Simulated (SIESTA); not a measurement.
SIESTA 5.4.2, DFT, PBE, numerical atomic orbitals DZP, PseudoDojo PBE standard norm-conserving (rewritten from UPF to PSML): GePd, supercell, atoms displaced (from the phase in space group 62, mp-1424) (Ge8Pd8), 16 atoms. Basis and mesh were picked for this test and aren't claimed converged.

```
Quantity                                                  Result
-------------------------------  -------------------------------
cell                             5.78, 7.10, 6.30 Å; 90, 90, 90°
distance to the nearest atom                      2.45 to 2.54 Å
task                                                         scf
k mesh                                                     4×4×4
PAO.BasisSize                                                DZP
PAO.EnergyShift                                          0.01 Ry
ElectronicTemperature                                      300 K
MaxSCFIterations                                             200
SCF.Mixer.Method                                           Pulay
SCF.Mixer.Weight                                            0.25
SCF.Mixer.History                                              6
SCF.DM.Tolerance                                          0.0001
Diag.ParallelOverK                                          true
SolutionMethod                                  diagon (default)
Diag.Algorithm                      Divide-and-Conquer (default)
SCF.Mix                                    Hamiltonian (default)
SCF.H.Tolerance                               0.001 eV (default)
SCF.Mixer.Variant                               stable (default)
k-points (reference run)                                      44
basis orbitals (reference run)                               296
electrons (reference run)                                    256
real-space mesh (reference run)                      120×144×120
```

```xyz
16
Lattice="5.7836 0.0000 0.0000 0.0000 7.0985 0.0000 0.0000 0.0000 6.2961" Properties=species:S:1:pos:R:3 pbc="T T T"
Ge     4.6721     2.6099     3.6677
Ge     1.1035     0.9253     2.6756
Ge     3.9859     0.9107     0.5185
Ge     1.7776     2.6287     5.8040
Ge     4.7395     6.2464     3.6603
Ge     1.0412     4.4135     2.6907
Ge     3.9729     4.4511     0.4867
Ge     1.8310     6.2277     5.8422
Pd     5.7374     2.6561     1.2314
Pd     0.0392     0.9109     5.1072
Pd     2.9118     0.9302     4.4187
Pd     2.8973     2.6104     1.9817
Pd     5.7314     6.2368     1.1727
Pd     0.0001     4.4792     5.1267
Pd     2.9308     4.3954     4.3953
Pd     2.9237     6.1810     1.8840
```

Yardstick: the run with MeshCutoff = 1000 Ry, which is not proven converged either. One run each, on a shared machine, so no times are given.

Settings tried, all else as in the reference:
- MeshCutoff = 300 Ry
- MeshCutoff = 150 Ry
- MeshCutoff = 100 Ry
- MeshCutoff = 400 Ry
- MeshCutoff = 600 Ry
- MeshCutoff = 200 Ry

Which settings reproduce the reference to 1.0 meV/atom in energy, 10 meV/Å in forces (largest component), 0.050 GPa in pressure?

Within it: MeshCutoff = 600 Ry. Outside: MeshCutoff = 400 Ry; MeshCutoff = 300 Ry; MeshCutoff = 200 Ry; MeshCutoff = 150 Ry; MeshCutoff = 100 Ry.

```tsv
setting	mesh	energy against the reference	difference in forces (largest component)	difference in pressure
the reference	120×144×120	—	—	—
MeshCutoff = 600 Ry	90×108×96	−0.46 meV/atom	1.5 meV/Å	0.015 GPa
MeshCutoff = 400 Ry	72×90×80	−1.6 meV/atom	2.3 meV/Å	0.027 GPa
MeshCutoff = 300 Ry	64×80×72	−3.1 meV/atom	2.8 meV/Å	0.056 GPa
MeshCutoff = 200 Ry	50×64×54	−12 meV/atom	5.5 meV/Å	0.21 GPa
MeshCutoff = 150 Ry	48×54×48	−23 meV/atom	25 meV/Å	0.39 GPa
MeshCutoff = 100 Ry	36×48×40	−67 meV/atom	120 meV/Å	1.1 GPa
```

Total energies are compared here; the mesh comes in steps, so neighbouring cutoffs can share one. The tolerance is a choice made for this comparison.
